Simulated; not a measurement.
A run for the program: R-wB97X-V/def2-TZVPPD on CH3F (SMILES CF) with ghost functions. Files ending in .json are basis or fitting sets from the Basis Set Exchange.

Input for the program:
```yaml
crystal:
  periodic: [false, false, false]
  atoms:
    - {symbol: C, position_ang: [-0.24474923, -0.28545308, -0.35939067]}
    - {symbol: F, position_ang: [-0.11525973, 0.89326027, 0.37138403]}
    - {symbol: H, position_ang: [-0.22007768, -1.12655373, 0.33352927]}
    - {symbol: H, position_ang: [-1.19494692, -0.26108598, -0.89349349]}
    - {symbol: H, position_ang: [0.58392155, -0.35037257, -1.06503115]}
basis:
  gaussian:
    orbitals: def2-TZVPPD.json
    ghost_atoms:
      - {symbol: As, position_ang: [0.16457041, -0.11181748, 3.42921673]}
      - {symbol: H, position_ang: [0.33760432, -0.11952804, 4.94621089]}
      - {symbol: H, position_ang: [-0.86673407, 1.00634907, 3.48740334]}
      - {symbol: H, position_ang: [1.31420096, 0.86761826, 3.23834016]}
hamiltonian:
  xc: {name: wB97X-V}
scf: {lower_state_search: off}
```

The log:

```
Functional definition: wB97X-V
[...]
these checks for a lower state are left out or cut short: stability, starts, cluster_reference, orbital_swaps, neighbouring_geometries, increment
integrals: 0.18 GiB planned
1103 factors; their error is unknown
integrals: 0.22 GiB planned
315 factors; integrals over basis functions are off by at most 3.7e-5 eV
mean field: 1.36 GiB planned
mean field evaluation 1: about -3801.9818 eV, gradient 2.4e1 eV
mean field evaluation 2: about -3802.4113 eV, gradient 2.1e1 eV
mean field evaluation 4: about -3802.9713 eV, gradient 9.3e-1 eV
mean field evaluation 8: about -3802.9686 eV, gradient 4.4e-1 eV
mean field evaluation 16: about -3802.9688 eV, gradient 2.9e-6 eV
mean field -3802.96876243 eV, -139.7565242745 hartree, gradient 2.9e-6 eV, S^2 0.000000; 0 other end points of the search recorded, 0 dependent functions left out
reference -3802.96876063 eV, -139.7565242085 hartree; 9, 9 occupied and 224, 224 virtual orbitals, 1103 factors
Total energy: -3802.96876063 eV, -139.7565242085 hartree
Checks for a lower state left out: stability, starts, cluster_reference, orbital_swaps, neighbouring_geometries, increment
```

The run converged.

Cost: very roughly 4 core-seconds.
